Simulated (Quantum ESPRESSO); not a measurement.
**¹¹⁹Sn Mössbauer quadrupole splitting in Tl2SnF6**

```xyz
9
Lattice="6.0064 0.0000 0.0000 -3.0032 5.2017 0.0000 0.0000 0.0000 4.8076" Properties=species:S:1:pos:R:3 pbc="T T T"
Tl     3.0032     1.7339     1.4688
Tl     0.0000     3.4678     3.3388
Sn     0.0000     0.0000     0.0000
F      4.5748     0.8266     3.7075
F     -1.5716     4.3752     1.1001
F      3.0032     3.5486     3.7075
F      0.0000     1.6531     1.1001
F      1.4316     0.8266     3.7075
F      1.5716     4.3752     1.1001
```
The cell was made here from a computed Materials Project entry: Tl1 and its equivalents moved by 0.04 Å along (0.00, 0.00, -1.00), space group kept. The parent is Tl2SnF6 in P-3m1; whether this form has been observed was not checked. Stability against distortions was not tested.

Cores are frozen. Against all-electron runs on small test molecules, this scheme's |Vzz| missed by −6 to +4 % (−29 % in KF) on F. Tl, Sn had no test against all-electron runs. Spin–orbit coupling is left out, a limit on Tl, Sn.

### Question
Which quadrupole splittings follow from PBE PAW (JTH datasets; density from pw.x of a modified build of Quantum ESPRESSO, gradients reconstructed from it by a script) (22.5 Ha, k-mesh 5×5×5 through Γ), with |Q| = 0.132 barn for the excited I = 3/2 Mössbauer level and E_γ = 23.875 keV? Use Δ = ½|eQVzz|(1 + η²/3)^½ c/E_γ, as seen without magnetic splitting.

### Answer
```json
[
 {"site": "Sn (atom 3)", "Vzz (10²¹ V/m²)": "2.46", "η": "0.00", "Δ (mm/s)": "0.20"}
]
```
